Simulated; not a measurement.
Job for B(H)(Br)(Et) (C₂H₆BBr), SMILES C(C)BBr, PBE0/def2-SVPD. The structure is a stationary point at PBE0-D3(BJ)/def2-SVP. Other conformers were not sampled.

Input for the program:
```yaml
crystal:
  periodic: [false, false, false]
  atoms:
    - {symbol: B, position_ang: [-0.43147568, -0.61575930, -0.20598319]}
    - {symbol: H, position_ang: [-1.01208588, -1.59052279, 0.20649254]}
    - {symbol: Br, position_ang: [0.25911660, 0.55597750, 1.13829558]}
    - {symbol: C, position_ang: [-0.29808691, -0.26903540, -1.71725466]}
    - {symbol: C, position_ang: [-0.38671793, -1.44569728, -2.68466954]}
    - {symbol: H, position_ang: [0.58940414, 0.35728607, -1.90677879]}
    - {symbol: H, position_ang: [-1.15571570, 0.41959222, -1.88436397]}
    - {symbol: H, position_ang: [-1.29785415, -2.03963033, -2.51439161]}
    - {symbol: H, position_ang: [0.47080570, -2.12598357, -2.56624157]}
    - {symbol: H, position_ang: [-0.39742745, -1.11276126, -3.73360050]}
basis:
  gaussian:
    orbitals: def2-SVPD
hamiltonian:
  xc: {name: PBE0}
```

Program output:

```
WARN dft: RAYON_NUM_THREADS=1 ignored (pool sized by the plan → 1); use --threads N
Functional definition: PBE0
integrals: 0.08 GiB planned
1358 factors; their error is unknown
mean field: 0.72 GiB planned
mean field evaluation 1: about -72867.8983 eV, gradient 4.6e1 eV
mean field evaluation 2: about -72865.1223 eV, gradient 5.5e1 eV
mean field evaluation 4: about -72873.2274 eV, gradient 2.1e0 eV
mean field evaluation 8: about -72873.2378 eV, gradient 1.9e-2 eV
mean field evaluation 16: about -72873.3698 eV, gradient 1.6e-5 eV
mean field -72873.36981341 eV, -2678.0469452985 hartree, gradient 1.6e-5 eV, S^2 0.000000; 0 other end points of the search recorded, 0 dependent functions left out
reference -72873.36985446 eV, -2678.0469468073 hartree; 29, 29 occupied and 120, 120 virtual orbitals, 1358 factors
Total energy: -72873.36985446 eV, -2678.0469468073 hartree
```

The calculation finished and met its thresholds.
